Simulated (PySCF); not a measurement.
Gas-phase reaction: HPO₃ → HPO₂ + O

Computed with PySCF and rigid-rotor harmonic-oscillator thermochemistry at 1 bar. † marks an energy on the PBE0/def2-TZVP geometry and frequencies; other levels use their own. MP2 and CCSD(T) freeze the core. 6-31G* has spherical d functions here. Open shells (unrestricted): O (multiplicity 3); the rest are closed-shell singlets. Spin-orbit splitting is ignored; it lowers the true energy and changes the entropy of O. B3LYP is the form with VWN-RPA correlation. HPO₃, HPO₂: computed as isolated molecules; such fragments, hydroxides, amides, oligomers or adducts are transient or little studied in the gas. MP2 isn't extrapolated to the basis-set limit. CCSD(T) isn't extrapolated to the basis-set limit.

```
level                ΔH°(298 K), kJ
-------------------  --------------
B3LYP/6-31G*                    ___
CCSD(T)/def2-SVP†               ___
CCSD(T)/def2-TZVPP†             465
HF/6-31G*                       ___
M06-2X/def2-TZVP†               482
MP2/def2-TZVPP†                 516
PBE0/def2-QZVP†                 485
r2SCAN/def2-TZVP†               504
ωB97M-V/def2-TZVP†              479
ωB97X-V/def2-TZVP†              ___
```

What belongs in the gaps?


- B3LYP/6-31G*, ΔH°(298 K), kJ: 427
- CCSD(T)/def2-SVP†, ΔH°(298 K), kJ: 389
- HF/6-31G*, ΔH°(298 K), kJ: 220
- ωB97X-V/def2-TZVP†, ΔH°(298 K), kJ: 486
